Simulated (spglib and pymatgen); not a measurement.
Here is the system:

```xyz
19
Lattice="4.6996 2.7133 2.4637 -4.6996 2.7133 2.4637 0.0000 -5.4267 2.4637" Properties=species:S:1:pos:R:3 pbc="T T T"
Pr     4.6996     2.7133     2.4637
Co     1.7216     2.9818     3.6955
Co    -1.7216    -2.9818     3.6955
Co    -3.4431     0.0000     3.6955
Co     3.4431     0.0000     3.6955
Co     1.7216    -2.9818     3.6955
Co    -1.7216     2.9818     3.6955
Co     1.2914     0.7456     4.6591
Co    -1.2914    -0.7456     2.7319
Co    -1.2914     0.7456     4.6591
Co     1.2914    -0.7456     2.7319
Co     0.0000    -1.4912     4.6591
Co     0.0000     1.4912     2.7319
B     -2.0809    -1.2014     4.6037
B      2.0809     1.2014     2.7873
B      2.0809    -1.2014     4.6037
B     -2.0809     1.2014     2.7873
B      0.0000     2.4028     4.6037
B      0.0000    -2.4028     2.7873
```

**Question.** Reduce this cell to its standard setting and name the space group.

**Answer.** Trigonal, point group -3m, Pearson symbol hR19; the primitive cell holds 19 atoms. Sites, in one of the equivalent choices of origin:

Space group R-3m, hexagonal axes (No. 166); a = b = 9.399 Å, c = 7.391 Å, α = β = 90.00°, γ = 120.00°

```csv
atom,site,symmetry,x,y,z
Pr,3a,-3m,0.0000,0.0000,0.0000
Co,18g,.2,0.3663,0.3663,0.5000
Co,18h,.m,0.0916,0.1832,0.3696
B,18h,.m,0.1857,0.3715,0.0438
```

Coordinates from mp-1105562 of the Materials Project (computed, not measured). (spglib and pymatgen; tolerance 0.01 Å.)
